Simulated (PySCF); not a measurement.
Gas-phase reaction: 6 SiH2Cl2 = 2 H3SiSiCl3 + 2 SiH3 + 3 Cl2

Method: PySCF energies plus ideal-gas RRHO corrections (1 bar). † marks an energy on the PBE0/def2-TZVP geometry and frequencies; other levels use their own. CCSD(T) freezes the core. 6-31G* has spherical d functions here. Open shells (unrestricted): SiH3 (multiplicity 2); the rest are closed-shell singlets. B3LYP is the form with VWN-RPA correlation. H3SiSiCl3: computed as isolated molecules; such fragments, hydroxides, amides, oligomers or adducts are transient or little studied in the gas. CCSD(T) isn't extrapolated to the basis-set limit.

B3LYP/6-31G* gives ΔH°(298 K) = 1318 kJ.

### Question
What do CCSD(T)/def2-SVP†, PBE0/def2-QZVP†, HF/6-31G* give?

### Answer
CCSD(T)/def2-SVP†: 1358 kJ; PBE0/def2-QZVP†: 1332 kJ; HF/6-31G*: 1402 kJ. For scale, ΔH°(298 K) is 1318 kJ at this level, 1392 kJ at ωB97M-V/def2-TZVP†, and runs from 1272 to 1443 kJ over the 19 levels computed († marks an energy on the PBE0/def2-TZVP geometry).
